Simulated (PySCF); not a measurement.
B(CF3)(H)(Me) (C2H4BF3), SMILES CBC(F)(F)F.

Geometry optimised at r2SCAN-D4/def2-SVP. This is a generated structure with no PubChem entry under its InChIKey; it may be hypothetical.

These are TDDFT-B3LYP/def2-SVPD (PySCF) values and carry that method's errors.

Vertical excitations. Gas-phase values at a fixed geometry.

Problem. Give excitation energies, oscillator strengths and character. (The exact figures need the calculation; the answer reports its results.)

Solution. 
| state | energy (eV) | λ (nm) | f | main pairs |
|---|---|---|---|---|
| S1 | 5.82 | 213 | 0.000 | HOMO→LUMO 98 % |
| S2 | 6.14 | 202 | 0.001 | HOMO−1→LUMO 98 % |
| S3 | 7.98 | 155 | 0.001 | HOMO−2→LUMO 90 % |
| S4 | 8.07 | 154 | 0.005 | HOMO−3→LUMO 55 %, HOMO−4→LUMO 39 % |
| S5 | 8.43 | 147 | 0.133 | HOMO−4→LUMO 47 %, HOMO−3→LUMO 39 % |
| S6 | 8.65 | 143 | 0.003 | HOMO−6→LUMO 60 %, HOMO−5→LUMO 37 % |
| S7 | 8.75 | 142 | 0.021 | HOMO→LUMO+1 71 %, HOMO−5→LUMO 15 %, HOMO−6→LUMO 11 % |
| S8 | 8.79 | 141 | 0.009 | HOMO−5→LUMO 39 %, HOMO→LUMO+1 28 %, HOMO−6→LUMO 26 % |
| S9 | 9.22 | 135 | 0.029 | HOMO−1→LUMO+1 98 % |
| S10 | 9.53 | 130 | 0.037 | HOMO−7→LUMO 90 % |
| T1 | 5.21 | 238 | 0 | HOMO→LUMO 97 % |
| T2 | 5.55 | 223 | 0 | HOMO−1→LUMO 97 % |
| T3 | 7.48 | 166 | 0 | HOMO−3→LUMO 59 %, HOMO−2→LUMO 19 %, HOMO−4→LUMO 16 % |
| T4 | 7.84 | 158 | 0 | HOMO−4→LUMO 53 %, HOMO−2→LUMO 40 % |
Triplets are in the Tamm–Dancoff approximation, which puts them higher than full response would, so one can lie above its singlet here.
